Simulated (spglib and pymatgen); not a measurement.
## CsFeCl$_{3}$ in P6₃/mmc

```cif
data_Cl6Cs2Fe2
_chemical_formula_sum 'Cs2 Fe2 Cl6'
_space_group_name_H-M_alt 'P63/mmc'
_space_group_IT_number 194
_space_group_name_Hall '-P 6c 2c'
_cell_length_a 7.50008
_cell_length_b 7.50008
_cell_length_c 5.84860
_cell_angle_alpha 90.000
_cell_angle_beta 90.000
_cell_angle_gamma 120.000
loop_
_atom_site_label
_atom_site_type_symbol
_atom_site_symmetry_multiplicity
_atom_site_Wyckoff_symbol
_atom_site_fract_x
_atom_site_fract_y
_atom_site_fract_z
_atom_site_occupancy
Cs1 Cs 2 d 0.66667 0.33333 0.25000 1
Fe1 Fe 2 a 0.00000 0.00000 0.00000 1
Cl1 Cl 6 h 0.15460 0.30919 0.25000 1
```

Problem. What layers does a cut along (110) meet, and what is the surface unit cell?

Solution. Surface mesh 5.849 Å × 12.991 Å, angle 90.0°, area 75.98 Å². The stacking repeats (up to a lateral shift) every 3.750 Å. Layers (atoms within 0.1 Å grouped), per mesh:

```
layer  height (Å)        atoms  formal charge  gap to next (Å)
-----  ----------  -----------  -------------  ---------------
1            0.00          Cl2             -2             0.27
2            0.27          Cl2             -2             1.74
3            2.01  Fe2 Cl2 Cs2             +4             1.74
```

With formal charges Cs +1, Fe +2, Cl -1: the layers are charged, but a repeat unit that starts at layer 2 has no dipole, Tasker type II (non-polar for that cut).

Coordinates from mp-29400 of the Materials Project (computed, not measured). Worked out with spglib and pymatgen to 0.01 Å.
